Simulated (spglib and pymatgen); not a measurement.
Er$_{2}$Al: orthorhombic, a = 6.4846 Å, b = 5.0291 Å, c = 9.3162 Å, α = 90.00°, β = 90.00°, γ = 90.00°.

Compute d for (-1 3 -2) and (100) and their interplanar angle.

d(-1 3 -2) = 1.533 Å, d(100) = 6.485 Å, angle between normals 103.7°; both lie in the zone [0 -2 -3].

Compute d for (311) and (-2 1 3) and their interplanar angle.

d(311) = 1.942 Å, d(-2 1 3) = 2.048 Å, angle between normals 105.8°; both lie in the zone [2 -11 5].

Give the spacings of the planes (-1 3 2) and (2 -1 0) and the angle between them.

d(-1 3 2) = 1.533 Å, d(2 -1 0) = 2.725 Å, angle between normals 134.0°; both lie in the zone [2 4 -5].

Coordinates from mp-1102875 of the Materials Project (computed, not measured). Analysis: spglib and pymatgen, 0.01 Å.
